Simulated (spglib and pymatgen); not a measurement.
```cif
data_C4W8
_chemical_formula_sum 'W8 C4'
_space_group_name_H-M_alt 'Pbcn'
_space_group_IT_number 60
_space_group_name_Hall '-P 2n 2ab'
_cell_length_a 4.75632
_cell_length_b 6.11103
_cell_length_c 5.23726
_cell_angle_alpha 90.000
_cell_angle_beta 90.000
_cell_angle_gamma 90.000
loop_
_atom_site_label
_atom_site_type_symbol
_atom_site_symmetry_multiplicity
_atom_site_Wyckoff_symbol
_atom_site_fract_x
_atom_site_fract_y
_atom_site_fract_z
_atom_site_occupancy
W1 W 8 d 0.24480 0.12358 0.08119 1
C1 C 4 c 0.00000 0.37825 0.25000 1
```

Question: Decompose the zone-centre vibrations into irreducible representations and say which are IR or Raman active.

Answer: Point group mmm, 12 atoms in the primitive cell, 36 modes. Γ = 4Ag + 5B1g + 4B2g + 5B3g + 4Au + 5B1u + 4B2u + 5B3u. Acoustic: B1u + B2u + B3u. IR active: 4B1u + 3B2u + 4B3u. Raman active: 4Ag + 5B1g + 4B2g + 5B3g. Silent: 4Au. (Labels as in phonopy's character tables, standard setting.)

Coordinates from mp-2034 of the Materials Project (computed, not measured). (spglib and pymatgen; tolerance 0.01 Å.)
